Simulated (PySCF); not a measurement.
A family of related molecules: H2E=E'H2. Isolated molecules, 0 K electronic values unless said otherwise. One relaxed conformer stands for each flexible species; it need not be the lowest. Strings in code marks are SMILES.

The vertical ionisation energy (Delta-SCF) from two functionals at the same geometries (CAM-B3LYP-D3(BJ)/def2-TZVP), both in PySCF: PBE-D3(BJ)/def2-TZVP and TPSSh-D3(BJ)/def2-TZVP. Delta-SCF ions had no search for a lower state. 

| species | PBE-D3(BJ)/def2-TZVP (eV) | TPSSh-D3(BJ)/def2-TZVP (eV) |
|---|---|---|
| `[SiH2]=C` | 8.94 | 8.76 |
| `[CH2]=[GeH2]` | 8.74 | 8.56 |
| `[SiH2]=[SiH2]` | 8.08 | 8.00 |
| `C=[NH2+]` | 21.46 | 21.15 |
| `[CH2]=[SnH2]` | 8.15 | 7.96 |

Over these rows, drawn at random from the members with no instability flagged (it was tested for open shells, ions and some series alone), PBE minus TPSSh-D3(BJ): mean +0.19 eV, from +0.08 eV to +0.31 eV.
